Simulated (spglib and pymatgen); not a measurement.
Film: Cs3Pb4Au, Pmmn, origin choice 1 (No. 59), a = 7.5277 Å, b = 14.0549 Å, c = 6.9349 Å, α = β = γ = 90.00°.

Substrate: Cu, Fm-3m (No. 225), a = b = c = 3.5774 Å, α = β = γ = 90.00°; face (110).

Question: Find a small coincidence cell for low-index faces of Cs3Pb4Au on Cu (110), and its misfit.

Answer: One answer among several that fit: lattice matching after Zur and McGill, cells up to 250 Å², about 3 % in length and 1 % in angle, strain as put on the film; geometry alone, chemistry at the interface ignored.

| film face | film meshes | substrate meshes | area (Å²) | side 1 (Å) | side 2 (Å) | angle (°) | strain 1 (%) | strain 2 (%) |
|---|---|---|---|---|---|---|---|---|
| (100) | none | – | – | – | – | – | – | – |
| (010) | 4 | 24 | 217.2 | 15.18 | 16.20 | 62.1 | +0.8 | +2.6 |
| (001) | 1 | 12 | 108.6 | 7.59 | 14.31 | 90.0 | +0.8 | +1.8 |
| (110) | none | – | – | – | – | – | – | – |

Cu: Structure: Materials Project mp-30, relaxed with DFT.

The structure is the DFT-relaxed one (GGA, GGA+U or r2SCAN) of Materials Project entry mp-1183951. (spglib and pymatgen; tolerance 0.01 Å.)
